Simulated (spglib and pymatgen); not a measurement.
## SrSmNiO₄ in I4mm

```cif
data_Ni2O8Sm2Sr2
_chemical_formula_sum 'Sr2 Sm2 Ni2 O8'
_space_group_name_H-M_alt 'I4mm'
_space_group_IT_number 107
_space_group_name_Hall 'I 4 -2'
_cell_length_a 3.81157
_cell_length_b 3.81157
_cell_length_c 12.30762
_cell_angle_alpha 90.000
_cell_angle_beta 90.000
_cell_angle_gamma 90.000
loop_
_atom_site_label
_atom_site_type_symbol
_atom_site_symmetry_multiplicity
_atom_site_Wyckoff_symbol
_atom_site_fract_x
_atom_site_fract_y
_atom_site_fract_z
_atom_site_occupancy
Sr1 Sr 2 a 0.00000 0.00000 0.64189 1
Sm1 Sm 2 a 0.00000 0.00000 0.36254 1
Ni1 Ni 2 a 0.00000 0.00000 0.00312 1
O1 O 2 a 0.00000 0.00000 0.83732 1
O2 O 2 a 0.00000 0.00000 0.17486 1
O3 O 4 b 0.00000 0.50000 0.49014 1
```

Q: Decompose the zone-centre vibrations into irreducible representations and say which are IR or Raman active.

A: Point group 4mm, 7 atoms in the primitive cell, 21 modes. Γ = 6A1 + B1 + 7E. Acoustic: A1 + E. IR active: 5A1 + 6E. Raman active: 5A1 + B1 + 6E. Silent: none. (Labels as in phonopy's character tables, standard setting.)

Q: Can this crystal be polar, piezoelectric or chiral, and how many independent tensor components has it?

A: 
| Quantity | Result |
|---|---|
| Point group | 4mm |
| Centre of inversion | no |
| Chiral (Sohncke) group | no |
| Spontaneous polarisation | allowed, components z |
| Dielectric tensor | 2 independent; non-zero ε11, ε22, ε33 |
| Piezoelectric tensor | 3 independent; non-zero d15, d24, d31, d32, d33 |
| Elastic tensor | 6 independent; non-zero C11, C12, C13, C22, C23, C33, C44, C55, C66 |

(Cartesian frame: a along x, b in the xy plane; Voigt indices.)

Structure: Materials Project mp-1217760, relaxed with DFT. (spglib and pymatgen; tolerance 0.01 Å.)
